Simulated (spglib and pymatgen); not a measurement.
Space group I4/mmm (No. 139); a = b = 3.7281 Å, c = 9.3985 Å, α = β = γ = 90.00°

```
atom  site  symmetry       x       y       z
----  ----  --------  ------  ------  ------
Yb      2a     4/mmm  0.0000  0.0000  0.0000
Ag      4e       4mm  0.0000  0.0000  0.3283
```

Decompose the zone-centre vibrations into irreducible representations and say which are IR or Raman active.

Point group 4/mmm, 3 atoms in the primitive cell, 9 modes. Γ = A1g + Eg + 2A2u + 2Eu. Acoustic: A2u + Eu. IR active: A2u + Eu. Raman active: A1g + Eg. Silent: none. (Labels as in phonopy's character tables, standard setting.)

Which tensor components does the point group allow?

Point group: 4/mmm
Centre of inversion: yes
Chiral (Sohncke) group: no
Spontaneous polarisation: forbidden
Dielectric tensor: 2 independent; non-zero ε11, ε22, ε33
Piezoelectric tensor: all zero
Elastic tensor: 6 independent; non-zero C11, C12, C13, C22, C23, C33, C44, C55, C66

(Cartesian frame: a along x, b in the xy plane; Voigt indices.)

Structure: Materials Project mp-1008617, relaxed with DFT. By spglib and pymatgen, symprec 0.01 Å.
